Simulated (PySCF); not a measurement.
Gas-phase reaction: Al(OH)3 + 2 C4H8 (isobutene) ⇌ AlH(CH3)2 + 3 CH3OH + 3 C

Energies from PySCF, thermal terms from the rigid-rotor harmonic-oscillator model, ideal gas at 1 bar. † marks an energy on the PBE0/def2-TZVP geometry and frequencies; other levels use their own. CCSD(T) freezes the core. 6-31G* has spherical d functions here. Open shells (unrestricted): C (multiplicity 3, electronic degeneracy 9); the rest are closed-shell singlets. Spin-orbit splitting is ignored; it lowers the true energy and changes the entropy of C. B3LYP is the form with VWN-RPA correlation. Methyl groups turn as free rotors in AlH(CH3)2. Al(OH)3, AlH(CH3)2: computed as isolated molecules; such fragments, hydroxides, amides, oligomers or adducts are transient or little studied in the gas. CCSD(T) isn't extrapolated to the basis-set limit. The harmonic model lacks anharmonicity and excited electronic states, which grow with temperature; levels with a mode under 35 cm⁻¹ are left out. Internal rotation in C4H8 (isobutene), CH3OH is treated as a harmonic vibration of one conformer, which makes the entropy rough.

ΔH° and ΔS° at 298 K: B3LYP/def2-TZVP† 2511 kJ, 617 J/K; BLYP/def2-TZVP† 2504 kJ, 617 J/K; CCSD(T)/def2-SVP† 2472 kJ, 617 J/K; HF/6-31G* 1935 kJ, 619 J/K.

Task: With the heat capacities included, give log10 K (1 bar) at 500, 800, 1000, 1600, 2000 K from B3LYP/def2-TZVP†, BLYP/def2-TZVP†, CCSD(T)/def2-SVP†, HF/6-31G*.

Result: 
| T (K) | B3LYP/def2-TZVP† | BLYP/def2-TZVP† | CCSD(T)/def2-SVP† | HF/6-31G* |
|---|---|---|---|---|
| 500 | -230.0 | -229.3 | -226.0 | -169.8 |
| 800 | -131.7 | -131.3 | -129.2 | -93.9 |
| 1000 | -99.0 | -98.6 | -97.0 | -68.7 |
| 1600 | -50.1 | -49.9 | -48.9 | -31.1 |
| 2000 | -33.9 | -33.7 | -32.9 | -18.7 |
